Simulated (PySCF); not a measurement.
Gas-phase reaction: 3 BHF2 + O3 → B3O3F3 + 3 HF

Computed with PySCF (xtb for GFN2) and rigid-rotor harmonic-oscillator thermochemistry at 1 bar. 'Table' is the NASA 1993 thermochemical table (part measured, part estimated). After a fit of one offset per element over all species, the range-separated, M06-2X, PBE0/def2-QZVP and CCSD(T)/def2-TZVPP enthalpies, where run, lie to one side of the table for O3 (+19 kJ/mol), B3O3F3 (-22 kJ/mol): a fault of the table's entry, another state or a shared error of the levels is possible; this was not checked at source. † marks an energy on the PBE0/def2-TZVP geometry and frequencies; other levels use their own. 6-31G* has spherical d functions here. All species are closed-shell singlets. B3LYP is the form with VWN-RPA correlation. The harmonic model lacks anharmonicity and excited electronic states, which grow with temperature; levels with a mode under 35 cm⁻¹ are left out. Strong static correlation: O3. The table's entry may be an old estimate for BHF2, B3O3F3 (not checked at source).

ΔH° and ΔS° at 298 K: table -1123 kJ, -107 J/K; B3LYP/6-31G* -956 kJ, -108 J/K; B3LYP/def2-TZVP† -1066 kJ, -108 J/K; GFN2-xTB -903 kJ, -106 J/K; HF/6-31G* -1206 kJ, -110 J/K.

Task: With the heat capacities included, give log10 K at 600, 1000, 1200, 1600, 2500 K for each.

Result: 
```csv
T (K),table,B3LYP/6-31G*,B3LYP/def2-TZVP†,GFN2-xTB,HF/6-31G*
600,92.5,77.9,87.5,73.4,99.6
1000,53.8,45.0,50.8,42.3,58.0
1200,44.2,36.9,41.6,34.6,47.7
1600,32.2,26.7,30.2,25.0,34.8
2500,19.2,15.7,18.0,14.7,20.9
```
Ten kJ in ΔG° is worth 0.87 decades in K at 600 K and 0.21 at 2500 K. Holding ΔH° and ΔS° at their 298 K values would give 17.9 (table), 14.4 (B3LYP/6-31G*), 16.6 (B3LYP/def2-TZVP†) at 2500 K.
